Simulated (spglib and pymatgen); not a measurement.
**Tb2Pt2O7 structure problem**

```yaml
crystal:
  lattice:
    - [0.00000, 5.11068, 5.11068]
    - [5.11068, 0.00000, 5.11068]
    - [5.11068, 5.11068, 0.00000]
  atoms:
    - { symbol: Tb, position: [0.62500, 0.62500, 0.12500] }
    - { symbol: Tb, position: [0.62500, 0.12500, 0.62500] }
    - { symbol: Tb, position: [0.62500, 0.62500, 0.62500] }
    - { symbol: Tb, position: [0.12500, 0.62500, 0.62500] }
    - { symbol: Pt, position: [0.12500, 0.12500, 0.12500] }
    - { symbol: Pt, position: [0.62500, 0.12500, 0.12500] }
    - { symbol: Pt, position: [0.12500, 0.12500, 0.62500] }
    - { symbol: Pt, position: [0.12500, 0.62500, 0.12500] }
    - { symbol: O, position: [0.03518, 0.46482, 0.46482] }
    - { symbol: O, position: [0.21482, 0.78518, 0.21482] }
    - { symbol: O, position: [0.46482, 0.03518, 0.03518] }
    - { symbol: O, position: [0.78518, 0.21482, 0.78518] }
    - { symbol: O, position: [0.46482, 0.03518, 0.46482] }
    - { symbol: O, position: [0.21482, 0.21482, 0.78518] }
    - { symbol: O, position: [0.03518, 0.46482, 0.03518] }
    - { symbol: O, position: [0.78518, 0.78518, 0.21482] }
    - { symbol: O, position: [0.46482, 0.46482, 0.03518] }
    - { symbol: O, position: [0.78518, 0.21482, 0.21482] }
    - { symbol: O, position: [0.03518, 0.03518, 0.46482] }
    - { symbol: O, position: [0.21482, 0.78518, 0.78518] }
    - { symbol: O, position: [0.75000, 0.75000, 0.75000] }
    - { symbol: O, position: [0.50000, 0.50000, 0.50000] }
```

Problem. Write the same structure as an XYZ file.

Solution. 
```xyz
22
Lattice="0.0000 5.1107 5.1107 5.1107 0.0000 5.1107 5.1107 5.1107 0.0000" Properties=species:S:1:pos:R:3 pbc="T T T"
Tb     3.8330     3.8330     6.3884
Tb     3.8330     6.3884     3.8330
Tb     6.3884     6.3884     6.3884
Tb     6.3884     3.8330     3.8330
Pt     1.2777     1.2777     1.2777
Pt     1.2777     3.8330     3.8330
Pt     3.8330     3.8330     1.2777
Pt     3.8330     1.2777     3.8330
O      4.7511     2.5553     2.5553
O      5.1107     2.1958     5.1107
O      0.3596     2.5553     2.5553
O      5.1107     8.0256     5.1107
O      2.5553     4.7511     2.5553
O      5.1107     5.1107     2.1958
O      2.5553     0.3596     2.5553
O      5.1107     5.1107     8.0256
O      2.5553     2.5553     4.7511
O      2.1958     5.1107     5.1107
O      2.5553     2.5553     0.3596
O      8.0256     5.1107     5.1107
O      7.6660     7.6660     7.6660
O      5.1107     5.1107     5.1107
```

The structure is the DFT-relaxed one (GGA, GGA+U or r2SCAN) of Materials Project entry mp-754768. Worked out with spglib and pymatgen to 0.01 Å.
